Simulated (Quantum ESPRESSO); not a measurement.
# NaCdCl3 (cubic perovskite type): gap and tunnelling decay against the lattice constant, part 3 of 4

Wanted: energy, gap and decay constants of NaCdCl3 (cubic perovskite type) over a range of lattice constants.

Quantum ESPRESSO 7.5; plane-wave DFT, PBE, GBRV ultrasoft pseudopotentials.

So far: Starting point; Ground state, a = 4.93 Å; Complex band structure, a = 4.93 Å; SCF with pw.x, a = 5.088 Å.

The structure was built from a prototype and need not be the compound's stable phase.

## 5. Complex band structure, a = 5.088 Å

Level of this step: complex band structure by pwcond; plane-wave DFT, PBE, GBRV ultrasoft pseudopotentials (Quantum ESPRESSO).

a1.cbs.in reads:

```
&inputcond
  outdir = './out'
  prefixl = 'a1.scf'
  band_file = 'a1.cbs'
  ikind = 0
  ewind = 4.0
  epsproj = 1e-05
  nz1 = 7
  energy0 = 7.02
  denergy = -0.27
/
3
  0.00000000 0.00000000 1.00000000
  0.50000000 0.00000000 1.00000000
  0.50000000 0.50000000 1.00000000
31
```

Run with:

```sh
> OMP_NUM_THREADS=1 mpirun -n 4 pwcond.x -in a1.cbs.in > a1.cbs.out
```

What it wrote:

```text
[banner, memory and clock lines left out]
Program PWCOND v.7.5 starts
[citation notice left out]

[...]
./out/a1.scf.save/

[...]
negative rho (up, down):  6.977E-02 0.000E+00
     Reading collected, re-writing distributed wavefunctions

===== INPUT FILE containing the left lead =====

     GEOMETRY:

     lattice parameter (alat)  =       9.6149  a.u.
     the volume                =     888.8693 (a.u.)^3
     the cross section         =      92.4468 (a.u.)^2
     l of the unit cell        =       1.0000 (alat)
[...]
0.2965832   0.0000000  -0.8100000
 Left moving states:
   k1(2pi/a)   k2(2pi/a)   E-Ef (eV)
  -0.2482715   0.0000000  -0.8100000
  -0.2482715   0.0000000  -0.8100000
  -0.2965831   0.0000000  -0.8100000

---  E-Ef =   -1.0800000  k =    0.5000000   0.5000000
---  ie =         31  ik =          3
 Nchannels of the left tip =            3
 Right moving states:
   k1(2pi/a)   k2(2pi/a)   E-Ef (eV)
   0.1337420   0.0000000  -1.0800000
   0.1337420   0.0000000  -1.0800000
   0.2600918   0.0000000  -1.0800000
 Left moving states:
   k1(2pi/a)   k2(2pi/a)   E-Ef (eV)
  -0.1337420   0.0000000  -1.0800000
  -0.1337420   0.0000000  -1.0800000
  -0.2600918   0.0000000  -1.0800000

[...]
```

Wall time 3.3 min (4 MPI ranks of Intel Xeon 6975P-C (Granite Rapids), shared host); peak memory 0.45 GiB; 13 min of CPU time.

Read from the output:

```
peak of the smallest κ at the zone centre : 0.262 Å⁻¹
energy of the peak at the zone centre     : 0.27 eV
peak of the smallest κ at (1/2, 0)        : 0.555 Å⁻¹
peak of the smallest κ at (1/2, 1/2)      : 0.367 Å⁻¹
```

K across = (0, 0) in the cell's reciprocal vectors; values within 0.0025 1/Å of each other count once, columns are sorted by size at each energy, a dash where no further value was kept. Im kz of the slowest decaying states against energy, zero at the highest filled level of the SCF mesh:

```tsv
energy (eV)	decay 1 (Å⁻¹)	decay 2 (Å⁻¹)	decay 3 (Å⁻¹)
-1.08	0.245	0.304	0.695
-0.81	0.156	0.392	0.431
-0.54	0.217	0.512	0.533
-0.27	0.247	0.562	0.605
0.00	0.26	0.584	0.594
0.27	0.262	0.565	0.617
0.54	0.255	0.547	0.633
0.81	0.24	0.529	0.645
1.08	0.217	0.511	0.652
1.35	0.184	0.491	0.656
1.62	0.137	0.469	0.658
1.89	0.039	0.444	0.657
2.16	0.416	0.654	1.01
2.43	0.383	0.65	0.999
2.70	0.345	0.644	0.991
3.24	0.236	0.627	0.973
3.51	0.144	0.616	0.962
3.78	0.604	0.949	1.10
4.05	0.591	0.921	0.938
4.32	0.575	0.892	0.924
4.59	0.559	0.863	0.91
4.86	0.061	0.54	0.833
5.13	0.105	0.52	0.803
5.40	0.013	0.131	0.498
5.67	0.07	0.148	0.474
5.94	0.066	0.159	0.447
6.21	0.165	0.417	0.671
6.48	0.168	0.383	0.634
6.75	0.168	0.344	0.594
7.02	0.165	0.298	0.551
```

## 6. SCF with pw.x, a = 5.245 Å

a2.scf.in reads:

```
&control
  prefix = 'a2.scf'
  outdir = './out'
  pseudo_dir = './pseudo'
  calculation = 'scf'
  tprnfor = .true.
/
&system
  ibrav = 0
  nat = 5
  ntyp = 3
  ecutwfc = 40
  ecutrho = 200
  occupations = 'fixed'
  nbnd = 25
/
&electrons
  conv_thr = 1e-09
  mixing_beta = 0.6
  electron_maxstep = 120
/
ATOMIC_SPECIES
  Na  22.9898  na_pbe_v1.5.uspp.F.UPF
  Cl  35.4500  cl_pbe_v1.4.uspp.F.UPF
  Cd  112.4140  cd_pbe_v1.uspp.F.UPF
CELL_PARAMETERS angstrom
  5.24500000000000 0.00000000000000 0.00000000000000
  0.00000000000000 5.24500000000000 0.00000000000000
  0.00000000000000 0.00000000000000 5.24500000000000
ATOMIC_POSITIONS crystal
  Na  0.000000000000 0.000000000000 0.000000000000
  Cl  0.500000000000 0.500000000000 0.000000000000
  Cd  0.500000000000 0.500000000000 0.500000000000
  Cl  0.500000000000 0.000000000000 0.500000000000
  Cl  0.000000000000 0.500000000000 0.500000000000
K_POINTS automatic
  6 6 6 0 0 0
```

Run with:

```sh
> OMP_NUM_THREADS=1 mpirun -n 4 pw.x -nk 4 -in a2.scf.in > a2.scf.out
```

What it wrote:

```text
[banner, memory and clock lines left out]
Program PWSCF v.7.5 starts
[...]
Message from routine setup:
[...]
number of electrons       =        42.00
     number of Kohn-Sham states=           25
     kinetic-energy cutoff     =      40.0000  Ry
     charge density cutoff     =     200.0000  Ry
[...]
number of k points=    20
[...]
Dense  grid:    46585 G-vectors     FFT dimensions: (  45,  45,  45)
[...]
negative rho (up, down):  7.310E-02 0.000E+00
     Starting wfcs are   26 randomized atomic wfcs
[...]
negative rho (up, down):  7.334E-02 0.000E+00
[...]
estimated scf accuracy    <       0.16992666 Ry
[...]
negative rho (up, down):  7.209E-02 0.000E+00
[...]
estimated scf accuracy    <       0.01864310 Ry
[...]
negative rho (up, down):  7.128E-02 0.000E+00
[...]
estimated scf accuracy    <       0.00183690 Ry
[...]
negative rho (up, down):  7.127E-02 0.000E+00
[...]
estimated scf accuracy    <       0.00008122 Ry
[...]
negative rho (up, down):  7.132E-02 0.000E+00
[...]
estimated scf accuracy    <       0.00000582 Ry
[...]
negative rho (up, down):  7.131E-02 0.000E+00
[...]
estimated scf accuracy    <       0.00000061 Ry
[...]
negative rho (up, down):  7.131E-02 0.000E+00
[...]
estimated scf accuracy    <       0.00000003 Ry
[...]
negative rho (up, down):  7.131E-02 0.000E+00
[...]
highest occupied, lowest unoccupied level (ev):     1.4094    3.1797
!    total energy              =    -310.39218310 Ry
     estimated scf accuracy    <          1.8E-10 Ry
[...]
one-electron contribution =    -157.64040758 Ry
     hartree contribution      =      97.72483056 Ry
     xc contribution           =     -82.13901110 Ry
     ewald contribution        =    -168.33759497 Ry
     convergence has been achieved in   8 iterations
     negative rho (up, down):  7.131E-02 0.000E+00
[...]
Total force =     0.000000     Total SCF correction =     0.000000
[...]
```

Elapsed: 6.7 s, on 4 MPI ranks; peak memory 0.48 GiB.

This step gave:

* free energy: -4223.1008 eV
* valence top, on the run's zero: 1.409 eV
* conduction bottom, on the run's zero: 3.180 eV
* gap by band count: 1.770 eV

The run needed 8 iterations to bring the estimated error under 1e-09 Ry.

## 7. Complex band structure, a = 5.245 Å

a2.cbs.in, as its differences from the input of step 5:

```diff
@@ -2,4 +2,4 @@
   outdir = './out'
-  prefixl = 'a1.scf'
-  band_file = 'a1.cbs'
+  prefixl = 'a2.scf'
+  band_file = 'a2.cbs'
   ikind = 0
```

Run with:

```sh
> OMP_NUM_THREADS=1 mpirun -n 4 pwcond.x -in a2.cbs.in > a2.cbs.out
```

What it wrote:

```text
[banner, memory and clock lines left out]
Program PWCOND v.7.5 starts
[citation notice left out]

[...]
./out/a2.scf.save/

[...]
negative rho (up, down):  7.131E-02 0.000E+00
     Reading collected, re-writing distributed wavefunctions

===== INPUT FILE containing the left lead =====

     GEOMETRY:

     lattice parameter (alat)  =       9.9116  a.u.
     the volume                =     973.7177 (a.u.)^3
     the cross section         =      98.2401 (a.u.)^2
     l of the unit cell        =       1.0000 (alat)
[...]
Right moving states:
   k1(2pi/a)   k2(2pi/a)   E-Ef (eV)
   0.1003073   0.0000000  -0.8100000
   0.1003350   0.0000000  -0.8100000
   0.2757048   0.0000000  -0.8100000
 Left moving states:
   k1(2pi/a)   k2(2pi/a)   E-Ef (eV)
  -0.1003073   0.0000000  -0.8100000
  -0.1003350   0.0000000  -0.8100000
  -0.2757049   0.0000000  -0.8100000

---  E-Ef =   -1.0800000  k =    0.5000000   0.5000000
---  ie =         31  ik =          3
 Nchannels of the left tip =            1
 Right moving states:
   k1(2pi/a)   k2(2pi/a)   E-Ef (eV)
   0.2346137   0.0000000  -1.0800000
 Left moving states:
   k1(2pi/a)   k2(2pi/a)   E-Ef (eV)
  -0.2346137   0.0000000  -1.0800000

[...]
```

The job ended after 3.6 min (4 MPI ranks; peak memory 0.46 GiB; 14 min of CPU time).

Numbers from this step:

```
peak of the smallest κ at the zone centre : 0.235 Å⁻¹
peak of the smallest κ at (1/2, 0)        : 0.576 Å⁻¹
peak of the smallest κ at (1/2, 1/2)      : 0.408 Å⁻¹
```

K across = (0, 0) in the cell's reciprocal vectors; values within 0.0025 1/Å of each other count once, columns are sorted by size at each energy, a dash where no further value was kept. Table of Im kz of the slowest decaying states by energy, zero at the highest filled level of the SCF mesh:

```tsv
energy (eV)	decay 1 (Å⁻¹)	decay 2 (Å⁻¹)	decay 3 (Å⁻¹)
-1.08	0.261	0.347	0.673
-0.81	0.54	0.643	1.37
-0.27	0.199	0.51	0.514
0.00	0.226	0.569	0.588
0.54	0.231	0.561	0.63
0.81	0.217	0.548	0.647
1.35	0.157	0.516	0.666
1.62	0.097	0.498	0.67
1.89	0.476	0.672	1.02
2.43	0.423	0.668	1.01
2.70	0.389	0.664	1
3.24	0.299	0.649	0.983
3.51	0.233	0.64	0.972
4.05	0.616	0.94	0.949
4.32	0.602	0.912	0.935
4.59	0.09	0.587	0.885
5.13	0.147	0.551	0.827
5.40	0.019	0.162	0.53
5.94	0.093	0.176	0.483
6.21	0.067	0.178	0.455
6.75	0.174	0.39	0.636
7.02	0.167	0.35	0.599
```

K across = (1/2, 0) in the cell's reciprocal vectors; values within 0.0025 1/Å of each other count once, columns are sorted by size at each energy, a dash where no further value was kept. Table of Im kz of the slowest decaying states by energy, zero at the highest filled level of the SCF mesh:

```tsv
energy (eV)	decay 1 (Å⁻¹)	decay 2 (Å⁻¹)	decay 3 (Å⁻¹)
-1.08	0.219	0.263	0.583
-0.81	0.206	0.611	0.719
-0.54	0.356	0.398	0.785
-0.27	0.481	0.514	0.826
0.00	0.037	0.263	0.527
0.27	0.191	0.366	0.556
0.54	0.263	0.431	0.575
0.81	0.317	0.477	0.587
1.08	0.364	0.511	0.594
1.35	0.407	0.537	0.597
1.62	0.45	0.557	0.597
1.89	0.496	0.571	0.593
2.16	0.548	0.582	0.587
2.43	0.576	0.588	0.613
2.70	0.561	0.592	0.694
3.24	0.496	0.591	0.636
3.51	0.428	0.58	0.587
3.78	0.343	0.547	0.58
4.05	0.243	0.52	0.571
4.32	0.079	0.494	0.551
4.59	0.466	0.499	0.546
4.86	0.429	0.434	0.531
5.13	0.322	0.399	0.514
5.40	0.358	0.496	0.703
5.67	0.309	0.479	0.671
5.94	0.216	0.245	0.468
6.21	0.049	0.147	0.26
6.48	0.072	0.24	0.456
6.75	0.068	0.177	0.438
7.02	0.407	0.449	0.741
```

K across = (1/2, 1/2) in the cell's reciprocal vectors; values within 0.0025 1/Å of each other count once, columns are sorted by size at each energy, a dash where no further value was kept. Im kz of the slowest decaying states against energy, zero at the highest filled level of the SCF mesh:

```tsv
energy (eV)	decay 1 (Å⁻¹)	decay 2 (Å⁻¹)	decay 3 (Å⁻¹)
-1.08	0.08	0.633	0.894
-0.81	0.672	0.893	1.12
-0.54	0.695	0.891	0.987
-0.27	0.582	0.708	0.888
0.00	0.016	0.243	0.713
0.27	0.143	0.341	0.713
0.54	0.198	0.403	0.709
0.81	0.237	0.447	0.702
1.08	0.269	0.48	0.691
1.35	0.294	0.504	0.678
1.62	0.316	0.522	0.662
1.89	0.334	0.535	0.643
2.16	0.35	0.544	0.622
2.43	0.364	0.549	0.597
2.70	0.376	0.551	0.57
3.24	0.395	0.504	0.545
3.51	0.402	0.465	0.538
3.78	0.408	0.418	0.529
4.05	0.362	0.413	0.516
4.32	0.292	0.417	0.5
4.59	0.188	0.419	0.48
4.86	0.419	0.457	0.649
5.13	0.418	0.428	0.624
5.40	0.393	0.415	0.596
5.67	0.348	0.408	0.472
5.94	0.127	0.287	0.397
6.21	0.178	0.193	0.379
6.48	0.17	0.201	0.35
6.75	0.21	0.304	0.396
7.02	0.093	0.205	0.307
```

## 8. Self-consistent run, a = 5.402 Å

a3.scf.in, as its differences from the input of step 6:

```diff
@@ -1,3 +1,3 @@
 &control
-  prefix = 'a2.scf'
+  prefix = 'a3.scf'
   outdir = './out'
@@ -26,5 +26,5 @@
 CELL_PARAMETERS angstrom
-  5.24500000000000 0.00000000000000 0.00000000000000
-  0.00000000000000 5.24500000000000 0.00000000000000
-  0.00000000000000 0.00000000000000 5.24500000000000
+  5.40200000000000 0.00000000000000 0.00000000000000
+  0.00000000000000 5.40200000000000 0.00000000000000
+  0.00000000000000 0.00000000000000 5.40200000000000
 ATOMIC_POSITIONS crystal
```

Run with:

```sh
> OMP_NUM_THREADS=1 mpirun -n 4 pw.x -nk 4 -in a3.scf.in > a3.scf.out
```

What it wrote:

```text
[banner, memory and clock lines left out]
Program PWSCF v.7.5 starts
[...]
Message from routine setup:
[...]
number of electrons       =        42.00
     number of Kohn-Sham states=           25
     kinetic-energy cutoff     =      40.0000  Ry
     charge density cutoff     =     200.0000  Ry
[...]
number of k points=    20
[...]
Dense  grid:    50685 G-vectors     FFT dimensions: (  45,  45,  45)
[...]
negative rho (up, down):  7.424E-02 0.000E+00
     Starting wfcs are   26 randomized atomic wfcs
[...]
negative rho (up, down):  7.438E-02 0.000E+00
[...]
estimated scf accuracy    <       0.18738374 Ry
[...]
negative rho (up, down):  7.305E-02 0.000E+00
[...]
estimated scf accuracy    <       0.02385837 Ry
[...]
negative rho (up, down):  7.222E-02 0.000E+00
[...]
estimated scf accuracy    <       0.00223176 Ry
[...]
negative rho (up, down):  7.221E-02 0.000E+00
[...]
estimated scf accuracy    <       0.00009923 Ry
[...]
negative rho (up, down):  7.227E-02 0.000E+00
[...]
estimated scf accuracy    <       0.00000568 Ry
[...]
negative rho (up, down):  7.227E-02 0.000E+00
[...]
estimated scf accuracy    <       0.00000043 Ry
[...]
negative rho (up, down):  7.226E-02 0.000E+00
[...]
estimated scf accuracy    <       0.00000001 Ry
[...]
negative rho (up, down):  7.226E-02 0.000E+00
[...]
estimated scf accuracy    <          4.9E-09 Ry
[...]
negative rho (up, down):  7.226E-02 0.000E+00
[...]
highest occupied, lowest unoccupied level (ev):     0.5563    2.1656
!    total energy              =    -310.38319141 Ry
     estimated scf accuracy    <          1.1E-10 Ry
[...]
one-electron contribution =    -165.51779378 Ry
     hartree contribution      =     100.61298446 Ry
     xc contribution           =     -82.03323479 Ry
     ewald contribution        =    -163.44514729 Ry
     convergence has been achieved in   9 iterations
     negative rho (up, down):  7.226E-02 0.000E+00
[...]
Total force =     0.000000     Total SCF correction =     0.000000
[...]
```

Wall time 9.4 s (4 MPI ranks); peak memory 0.48 GiB.

Read from the output:

- free energy: -4222.9785 eV
- valence top, on the run's zero: 0.5563 eV
- conduction bottom, on the run's zero: 2.166 eV
- gap by band count: 1.609 eV

## 9. Complex band structure, a = 5.402 Å

a3.cbs.in, as its differences from the input of step 7:

```diff
@@ -2,4 +2,4 @@
   outdir = './out'
-  prefixl = 'a2.scf'
-  band_file = 'a2.cbs'
+  prefixl = 'a3.scf'
+  band_file = 'a3.cbs'
   ikind = 0
```

Run with:

```sh
> OMP_NUM_THREADS=1 mpirun -n 4 pwcond.x -in a3.cbs.in > a3.cbs.out
```

What it wrote:

```text
[banner, memory and clock lines left out]
Program PWCOND v.7.5 starts
[citation notice left out]

[...]
./out/a3.scf.save/

[...]
negative rho (up, down):  7.226E-02 0.000E+00
     Reading collected, re-writing distributed wavefunctions

===== INPUT FILE containing the left lead =====

     GEOMETRY:

     lattice parameter (alat)  =      10.2083  a.u.
     the volume                =    1063.8009 (a.u.)^3
     the cross section         =     104.2094 (a.u.)^2
     l of the unit cell        =       1.0000 (alat)
[...]
Right moving states:
   k1(2pi/a)   k2(2pi/a)   E-Ef (eV)
   0.2517663   0.0000000  -0.8100000
 Left moving states:
   k1(2pi/a)   k2(2pi/a)   E-Ef (eV)
  -0.2517663   0.0000000  -0.8100000

---  E-Ef =   -1.0800000  k =    0.5000000   0.5000000
---  ie =         31  ik =          3
 Nchannels of the left tip =            3
 Right moving states:
   k1(2pi/a)   k2(2pi/a)   E-Ef (eV)
  -0.1629893  -0.0000000  -1.0800000
  -0.1629893  -0.0000000  -1.0800000
   0.2047890   0.0000000  -1.0800000
 Left moving states:
   k1(2pi/a)   k2(2pi/a)   E-Ef (eV)
   0.1629893  -0.0000000  -1.0800000
   0.1629893  -0.0000000  -1.0800000
  -0.2047890   0.0000000  -1.0800000

[...]
```

The job ended after 7.2 min (4 MPI ranks; peak memory 0.65 GiB; 29 min of CPU time).

The run finished, but its numbers are not taken as the system's. The fault: open channels inside the gap, a failure of the reduced basis.

[end of part 3 of 4]

[Logs are printed without paths, hosts, clocks, repeated set-up lines and the standing remarks that a program may print on its own settings, such as how far it seeks lower states.]

[Hosts, paths, dates, database ids (printed as entryN), source tags and the programs' standing remarks are cut or masked in the printed files.]

[Maps of the electrostatic potential energy from the unnamed code leave out the sawtooth potential of an applied field or a dipole correction, so their vacuum need not be flat; planar profiles and work functions include it.]
